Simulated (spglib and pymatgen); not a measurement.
# Li$_{2}$H$_{2}$SO$_{5}$: one structure

```
CELL_PARAMETERS angstrom
      5.55589     0.00000     0.00000
      0.00000     4.90399     0.00000
     -2.43276     0.00000     7.90372
ATOMIC_POSITIONS crystal
  Li 0.43970 0.01060 0.60510
  Li 0.56030 0.51060 0.39490
  Li 0.30330 0.50100 0.99320
  Li 0.69670 0.00100 0.00680
  H  0.00490 0.36650 0.44040
  H  0.99510 0.86650 0.55960
  H  0.96970 0.61450 0.30950
  H  0.03030 0.11450 0.69050
  S  0.70670 0.49740 0.79150
  S  0.29330 0.99740 0.20850
  O  0.56480 0.38740 0.62160
  O  0.43520 0.88740 0.37840
  O  0.08710 0.03700 0.59820
  O  0.91290 0.53700 0.40180
  O  0.39900 0.87610 0.07800
  O  0.60100 0.37610 0.92200
  O  0.67310 0.79970 0.79030
  O  0.32690 0.29970 0.20970
  O  0.97640 0.42470 0.82860
  O  0.02360 0.92470 0.17140
```

Question: Convert this structure to an XYZ file.

Answer: 
```xyz
20
Lattice="5.5559 0.0000 0.0000 0.0000 4.9040 0.0000 -2.4328 0.0000 7.9037" Properties=species:S:1:pos:R:3 pbc="T T T"
Li     0.9709     0.0520     4.7825
Li     2.1523     2.5040     3.1212
Li    -0.7311     2.4569     7.8500
Li     3.8542     0.0049     0.0537
H     -1.0442     1.7973     3.4808
H      4.1673     4.2493     4.4229
H      4.6346     3.0135     2.4462
H     -1.5115     0.5615     5.4575
S      2.0008     2.4392     6.2558
S      1.1223     4.8912     1.6479
O      1.6258     1.8998     4.9130
O      1.4974     4.3518     2.9908
O     -0.9714     0.1814     4.7280
O      4.0945     2.6334     3.1757
O      2.0270     4.2964     0.6165
O      1.0961     1.8444     7.2872
O      1.8171     3.9217     6.2463
O      1.3061     1.4697     1.6574
O      3.4090     2.0827     6.5490
O     -0.2859     4.5347     1.3547
```

The structure is the DFT-relaxed one (GGA, GGA+U or r2SCAN) of Materials Project entry mp-23849. Analysis: spglib and pymatgen, 0.01 Å.
